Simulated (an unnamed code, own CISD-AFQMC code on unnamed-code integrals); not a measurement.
CH2O, SMILES `C=O` (excited triplet) (charge 0, multiplicity 3). This triplet is an excited state, 3.25 eV above the relaxed singlet at the level composite: frozen-core CCSD(T) with HF/cc-pVQZ and the correlation energy extrapolated as X^-3 from cc-pVTZ and cc-pVQZ, plus phaseless AFQMC minus CCSD(T) in cc-pVTZ // B3LYP-D3(BJ)/def2-TZVP (unnamed code).

Cartesian coordinates (Å):
```xyz
4

C     -0.0505     0.0184     0.0737
O      1.1909    -0.1882     0.4046
H     -0.7170    -0.8309     0.2823
H     -0.4466     0.9894     0.4046
```
Charge 0, spin multiplicity 3.

Frozen-core correlation energies in cc-pVTZ at a geometry from B3LYP-D3(BJ)/def2-TZVP, on an HF energy of -113.83908 Ha (<S^2> = 2.02). Wave-function levels are from the unnamed code, the walk from an own CISD-AFQMC code on the unnamed code integrals (time step 0.005/Ha, trial state from CCSD amplitudes, largest double 0.05).

```csv
level,correlation energy (mHa)
MP2,-336.9
CCSD,-364.9
CCSD(T),-377.8
```

Q: What correlation energy does phaseless AFQMC give, and where does it lie among these levels?

A: -378.5 ± 0.2 mHa (one standard error). AFQMC minus each level: MP2 -41.6 mHa, CCSD -13.6 mHa, CCSD(T) -0.8 mHa.
